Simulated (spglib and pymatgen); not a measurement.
# CuPt in R-3m

Space group R-3m, hexagonal axes (No. 166); a = 2.7246 Å, b = 2.7246 Å, c = 12.7334 Å, α = 90.00°, β = 90.00°, γ = 120.00°

```csv
atom,site,symmetry,x,y,z
Cu,3a,-3m,0.0000,0.0000,0.0000
Pt,3b,-3m,0.0000,0.0000,0.5000
```

Problem. List all atoms of the conventional cell.

Solution. 6 atoms, in fractional coordinates:

```
atom       x       y       z
----  ------  ------  ------
Cu    0.0000  0.0000  0.0000
Cu    0.3333  0.6667  0.6667
Cu    0.6667  0.3333  0.3333
Pt    0.0000  0.0000  0.5000
Pt    0.3333  0.6667  0.1667
Pt    0.6667  0.3333  0.8333
```

Structure: Materials Project mp-644311, relaxed with DFT. (spglib and pymatgen; tolerance 0.01 Å.)
